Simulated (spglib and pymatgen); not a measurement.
Sm₂AlGe₃ structure problem

```yaml
crystal:
  lattice:
    - [6.87566, 0.00000, 0.00000]
    - [0.00000, 4.30970, 0.00000]
    - [0.00000, 0.00000, 18.07959]
  atoms:
    - { symbol: Sm, position: [0.67349, 0.25000, 0.29597] }
    - { symbol: Sm, position: [0.32651, 0.75000, 0.70403] }
    - { symbol: Sm, position: [0.82651, 0.75000, 0.79597] }
    - { symbol: Sm, position: [0.17349, 0.25000, 0.20403] }
    - { symbol: Sm, position: [0.67208, 0.25000, 0.08435] }
    - { symbol: Sm, position: [0.32792, 0.75000, 0.91565] }
    - { symbol: Sm, position: [0.82792, 0.75000, 0.58435] }
    - { symbol: Sm, position: [0.17208, 0.25000, 0.41565] }
    - { symbol: Al, position: [0.95123, 0.25000, 0.93562] }
    - { symbol: Al, position: [0.04877, 0.75000, 0.06438] }
    - { symbol: Al, position: [0.54877, 0.75000, 0.43562] }
    - { symbol: Al, position: [0.45123, 0.25000, 0.56438] }
    - { symbol: Ge, position: [0.75857, 0.75000, 0.96467] }
    - { symbol: Ge, position: [0.24143, 0.25000, 0.03533] }
    - { symbol: Ge, position: [0.74143, 0.25000, 0.46467] }
    - { symbol: Ge, position: [0.25857, 0.75000, 0.53533] }
    - { symbol: Ge, position: [0.52442, 0.25000, 0.82440] }
    - { symbol: Ge, position: [0.47558, 0.75000, 0.17560] }
    - { symbol: Ge, position: [0.97558, 0.75000, 0.32440] }
    - { symbol: Ge, position: [0.02442, 0.25000, 0.67560] }
    - { symbol: Ge, position: [0.14224, 0.25000, 0.81184] }
    - { symbol: Ge, position: [0.85776, 0.75000, 0.18816] }
    - { symbol: Ge, position: [0.35776, 0.75000, 0.31184] }
    - { symbol: Ge, position: [0.64224, 0.25000, 0.68816] }
```

Q: Convert this structure to an XYZ file.

A: 
```xyz
24
Lattice="6.8757 0.0000 0.0000 0.0000 4.3097 0.0000 0.0000 0.0000 18.0796" Properties=species:S:1:pos:R:3 pbc="T T T"
Sm     4.6307     1.0774     5.3510
Sm     2.2450     3.2323    12.7286
Sm     5.6828     3.2323    14.3908
Sm     1.1929     1.0774     3.6888
Sm     4.6210     1.0774     1.5250
Sm     2.2547     3.2323    16.5546
Sm     5.6925     3.2323    10.5648
Sm     1.1832     1.0774     7.5148
Al     6.5403     1.0774    16.9156
Al     0.3353     3.2323     1.1640
Al     3.7732     3.2323     7.8758
Al     3.1025     1.0774    10.2038
Ge     5.2157     3.2323    17.4408
Ge     1.6600     1.0774     0.6388
Ge     5.0978     1.0774     8.4010
Ge     1.7778     3.2323     9.6785
Ge     3.6057     1.0774    14.9048
Ge     3.2699     3.2323     3.1748
Ge     6.7078     3.2323     5.8650
Ge     0.1679     1.0774    12.2146
Ge     0.9780     1.0774    14.6777
Ge     5.8977     3.2323     3.4019
Ge     2.4598     3.2323     5.6379
Ge     4.4158     1.0774    12.4417
```

Structure: Materials Project mp-568449, relaxed with DFT. Worked out with spglib and pymatgen to 0.01 Å.
